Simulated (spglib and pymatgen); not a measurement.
Data:

```xyz
16
Lattice="7.8534 0.0000 0.0000 0.0000 3.9735 0.0000 0.0000 0.0000 10.7123" Properties=species:S:1:pos:R:3 pbc="T T T"
Li     3.8653     0.9934     1.1625
Li     3.9881     2.9801     9.5498
Li     0.0614     2.9801     6.5186
Li     7.7920     0.9934     4.1937
Ce     1.0620     0.9934     9.2962
Ce     6.7914     2.9801     1.4161
Ce     2.8647     2.9801     3.9401
Ce     4.9887     0.9934     6.7722
Ge     6.5961     2.9801     8.7125
Ge     1.2572     0.9934     1.9998
Ge     5.1839     0.9934     3.3564
Ge     2.6694     2.9801     7.3559
Ge     2.1748     2.9801     0.7436
Ge     5.6786     0.9934     9.9687
Ge     1.7519     0.9934     6.0998
Ge     6.1015     2.9801     4.6125
```

Task: Determine the space group and list the independent atoms.

Result: Orthorhombic, point group mmm, Pearson symbol oP16; the primitive cell holds 16 atoms. Sites, in one of the equivalent choices of origin:

Space group Pnma (No. 62); a = 7.853 Å, b = 3.973 Å, c = 10.712 Å, α = 90.00°, β = 90.00°, γ = 90.00°

| atom | site | symmetry | x | y | z |
|---|---|---|---|---|---|
| Li | 4c | .m. | 0.4922 | 0.2500 | 0.1085 |
| Ce | 4c | .m. | 0.1352 | 0.2500 | 0.8678 |
| Ge | 4c | .m. | 0.1601 | 0.2500 | 0.1867 |
| Ge | 4c | .m. | 0.2231 | 0.2500 | 0.5694 |

The structure is the DFT-relaxed one (GGA, GGA+U or r2SCAN) of Materials Project entry mp-20428. (spglib and pymatgen; tolerance 0.01 Å.)
